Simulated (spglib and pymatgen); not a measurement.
A powder of TaTi(PO$_{4}$)$_{3}$ is trigonal.

Simulated powder pattern, Fe Kα, λ = 1.93735 Å (kinematic, ideal powder, no thermal factors, no anomalous dispersion; the 18 strongest lines at most, above 1 %, up to 2θ = 90°):

```csv
2θ (°),I/Imax (%)
17.92,98
25.20,100
25.69,71
29.99,45
31.50,19
36.30,59
40.44,45
41.08,20
45.00,32
45.29,23
58.64,22
59.37,19
62.32,15
67.65,17
71.17,13
71.83,15
72.05,18
79.48,12
```

Assign Miller indices and find the cell.

Centring R, a = b = 8.715 Å, c = 21.962 Å, α = β = 90.00°, γ = 120.00°. Lines: 17.92° (0 1 -1 2), 25.20° (1 0 -1 4), 25.69° (1 1 -2 0), 29.99° (1 1 -2 3), 31.50° (2 0 -2 2), 36.30° (0 2 -2 4), 40.44° (1 1 -2 6), 41.08° (1 2 -3 2), 45.00° (2 1 -3 4), 45.29° (3 0 -3 0), 58.64° (1 2 -3 8), 59.37° (1 3 -4 4), 62.32° (2 2 -4 6), 67.65° (2 1 -3 10), 71.17° (3 1 -4 8), 71.83° (3 2 -5 4), 72.05° (4 1 -5 0), 79.48° (1 3 -4 10). The structure behind the pattern has space group R3c, hexagonal axes (No. 161); the lines alone need not fix it.

Coordinates from mp-1043735 of the Materials Project (computed, not measured). By spglib and pymatgen, symprec 0.01 Å.
